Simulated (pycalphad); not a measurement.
Computed with pycalphad from the COST 507 light-alloy database (1999), at 1 atm. The data set is of 1999 and partly superseded. Diffusion is slow at the low end, where real alloys seldom reach equilibrium.

Q: How does the equilibrium phase assembly of Al-0.06613Li-2.259Cu (wt.%) change on cooling from 1100 K to 400 K?

A: 
| T (K) | phases above | phases below |
|---|---|---|
| 927.8 | liquid | fcc + liquid |
| 876.7 | fcc + liquid | fcc |
| 715.7 | fcc | ALCU_THETA + fcc |
| 567.2 | ALCU_THETA + fcc | ALCULI_TB + ALCU_THETA + fcc |
| 426.6 | ALCULI_TB + ALCU_THETA + fcc | ALCULI_TB + fcc |
Changes were sought between steps of 25 K, so a narrower field can be missed.

Database names, with the compositions (at.%) that they take in these runs: ALCU_THETA: Al 67 Cu 33; ALCULI_TB: Al 60 Cu 32 Li 8.
